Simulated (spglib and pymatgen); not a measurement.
Space group I4/mmm (No. 139); a = 3.674 Å, b = 3.674 Å, c = 6.186 Å, α = 90.00°, β = 90.00°, γ = 90.00°

```
atom  site  symmetry       x       y       z
----  ----  --------  ------  ------  ------
Y       2a     4/mmm  0.0000  0.0000  0.0000
C       4e       4mm  0.0000  0.0000  0.3953
```

Question: Decompose the zone-centre vibrations into irreducible representations and say which are IR or Raman active.

Answer: Point group 4/mmm, 3 atoms in the primitive cell, 9 modes. Γ = A1g + Eg + 2A2u + 2Eu. Acoustic: A2u + Eu. IR active: A2u + Eu. Raman active: A1g + Eg. Silent: none. (Labels as in phonopy's character tables, standard setting.)

Structure: Materials Project mp-313, relaxed with DFT. Worked out with spglib and pymatgen to 0.01 Å.
